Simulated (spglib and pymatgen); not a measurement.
FePO₄: trigonal, a = 5.0492 Å, b = 5.0492 Å, c = 11.2724 Å, α = 90.00°, β = 90.00°, γ = 120.00°.

Question: Compute d for (001) and (131) and their interplanar angle.

Answer: d(001) = 11.272 Å, d(131) = 1.206 Å, angle between normals 83.9°; both lie in the zone [-3 1 0].

Question: Compute d for (0 -1 3) and (-2 1 3) and their interplanar angle.

Answer: d(0 -1 3) = 2.850 Å, d(-2 1 3) = 2.096 Å, angle between normals 65.0°; both lie in the zone [-3 -3 -1].

Question: Compute d for (-2 2 1) and (1 1 -1) and their interplanar angle.

Answer: d(-2 2 1) = 2.146 Å, d(1 1 -1) = 2.464 Å, angle between normals 92.4°; both lie in the zone [-3 -1 -4].

Coordinates from mp-19109 of the Materials Project (computed, not measured). Worked out with spglib and pymatgen to 0.01 Å.
